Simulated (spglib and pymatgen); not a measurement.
Space group C2/m (No. 12); a = 10.8527 Å, b = 6.2894 Å, c = 6.3225 Å, α = γ = 90.00°, β = 125.06°

```json
[
 {"atom": "Ba", "site": "4i", "symmetry": "m", "x": "0.2486", "y": "0.0000", "z": "0.2410"},
 {"atom": "La", "site": "2c", "symmetry": "2/m", "x": "0.5000", "y": "0.5000", "z": "0.5000"},
 {"atom": "Bi", "site": "2b", "symmetry": "2/m", "x": "0.0000", "y": "0.5000", "z": "0.0000"},
 {"atom": "O", "site": "8j", "symmetry": "1", "x": "0.4602", "y": "0.2390", "z": "0.1970"},
 {"atom": "O", "site": "4i", "symmetry": "m", "x": "0.2634", "y": "0.0000", "z": "0.6916"}
]
```

Question: Generate every atomic position in the conventional cell.

Answer: 20 atoms, in fractional coordinates:

| atom | x | y | z |
|---|---|---|---|
| Ba | 0.2486 | 0.0000 | 0.2410 |
| Ba | 0.2514 | 0.5000 | 0.7590 |
| Ba | 0.7486 | 0.5000 | 0.2410 |
| Ba | 0.7514 | 0.0000 | 0.7590 |
| La | 0.0000 | 0.0000 | 0.5000 |
| La | 0.5000 | 0.5000 | 0.5000 |
| Bi | 0.0000 | 0.5000 | 0.0000 |
| Bi | 0.5000 | 0.0000 | 0.0000 |
| O | 0.0398 | 0.2610 | 0.8030 |
| O | 0.0398 | 0.7390 | 0.8030 |
| O | 0.4602 | 0.2390 | 0.1970 |
| O | 0.4602 | 0.7610 | 0.1970 |
| O | 0.5398 | 0.2390 | 0.8030 |
| O | 0.5398 | 0.7610 | 0.8030 |
| O | 0.9602 | 0.2610 | 0.1970 |
| O | 0.9602 | 0.7390 | 0.1970 |
| O | 0.2366 | 0.5000 | 0.3084 |
| O | 0.2634 | 0.0000 | 0.6916 |
| O | 0.7366 | 0.0000 | 0.3084 |
| O | 0.7634 | 0.5000 | 0.6916 |

Structure: Materials Project mp-1078409, relaxed with DFT. By spglib and pymatgen, symprec 0.01 Å.
